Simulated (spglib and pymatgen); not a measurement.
SrP₂ structure problem

Here is the system:

```
SrP2
1.0
    6.15405     0.00000     0.00000
    0.00000    11.94387     0.00000
   -4.48001     0.00000     6.00154
Sr P
6 12
Direct
  0.78872   0.16619   0.68508
  0.21128   0.83381   0.31492
  0.21128   0.66619   0.81492
  0.78872   0.33381   0.18508
  0.50000   0.50000   0.50000
  0.50000   0.00000   0.00000
  0.06891   0.39799   0.71611
  0.93109   0.60201   0.28389
  0.93109   0.89799   0.78389
  0.06891   0.10201   0.21611
  0.20687   0.13195   0.56383
  0.79313   0.86805   0.43617
  0.79313   0.63195   0.93617
  0.20687   0.36805   0.06383
  0.33654   0.30663   0.66538
  0.66346   0.69337   0.33462
  0.66346   0.80663   0.83462
  0.33654   0.19337   0.16538
```

**Question.** Find the space group, the conventional cell and the occupied Wyckoff positions.

**Answer.** Monoclinic, point group 2/m, Pearson symbol mP18; the primitive cell holds 18 atoms. Sites, in one of the equivalent choices of origin:

Space group P2₁/c (No. 14); a = 6.154 Å, b = 11.944 Å, c = 7.489 Å, α = γ = 90.00°, β = 126.74°

```json
[
 {"atom": "Sr", "site": "4e", "symmetry": "1", "x": "0.7887", "y": "0.3338", "z": "0.1851"},
 {"atom": "Sr", "site": "2b", "symmetry": "-1", "x": "0.5000", "y": "0.5000", "z": "0.5000"},
 {"atom": "P", "site": "4e", "symmetry": "1", "x": "0.0689", "y": "0.1020", "z": "0.2161"},
 {"atom": "P", "site": "4e", "symmetry": "1", "x": "0.2069", "y": "0.3680", "z": "0.0638"},
 {"atom": "P", "site": "4e", "symmetry": "1", "x": "0.3365", "y": "0.1934", "z": "0.1654"}
]
```

The structure is the DFT-relaxed one (GGA, GGA+U or r2SCAN) of Materials Project entry mp-1105302. By spglib and pymatgen, symprec 0.01 Å.
